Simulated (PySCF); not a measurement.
Lowest singlet excitation (eV) of eight silicon and germanium compounds: TDA-PBE beside TDA-LC-ωPBE, computed with PySCF for isolated molecules in the bases named; differences from unrounded values. The eight are the first of their class met in an unordered collection, after screening for sound electronic states; none was chosen by its value. Each molecule has one DFT geometry for both levels.

```
molecule                                                        basis  TDA-LC-ωPBE  TDA-PBE  difference
----------------------------------------------------------  ---------  -----------  -------  ----------
C2H9N3Si, SMILES C/C=N/[SiH](N)N                            def2-SVPD         4.43     4.11       -0.32
H₈N₄Si, SMILES [Si](N)(N)(N)N                               def2-SVPD         6.91     5.04       -1.87
CF3GeNO, SMILES O=C=[N][Ge]([F])([F])[F]                    def2-SVPD         7.16     5.92       -1.24
C2H3ClO2Si, SMILES C1O[SiH](Cl)OC=1                         def2-SVPD         6.64        ?           ?
C2H12Si4, SMILES [SiH]1([SiH3])C[SiH2][SiH2]C1              def2-SVPD         6.81     5.73       -1.08
CH₁₂N₂Si₃, SMILES N[SiH2]C(N)([SiH3])[SiH3]                 def2-SVPD         6.14     4.53       -1.61
C3H6FNSi, SMILES F[SiH2]N1C=CC1                             def2-SVPD         6.35        ?           ?
Ge(F)(Br)(OH)2 (BrFGeH2O2), SMILES [OH][Ge]([OH])([F])[Br]  def2-SVPD         6.61        ?           ?
```

**Question.** Fill in the missing entries. (The exact figures need the calculation; the answer reports its results.)

**Answer.** 
- Ge(F)(Br)(OH)2 (BrFGeH2O2), SMILES [OH][Ge]([OH])([F])[Br], TDA-PBE: 5.36
- Ge(F)(Br)(OH)2 (BrFGeH2O2), SMILES [OH][Ge]([OH])([F])[Br], difference: -1.25
- C2H3ClO2Si, SMILES C1O[SiH](Cl)OC=1, TDA-PBE: 4.70
- C2H3ClO2Si, SMILES C1O[SiH](Cl)OC=1, difference: -1.94
- C3H6FNSi, SMILES F[SiH2]N1C=CC1, TDA-PBE: 5.06
- C3H6FNSi, SMILES F[SiH2]N1C=CC1, difference: -1.29

TDA-PBE lies below TDA-LC-ωPBE in 8 and above it in 0 of the eight; the mean signed difference is -1.32 and the largest -1.94 eV.
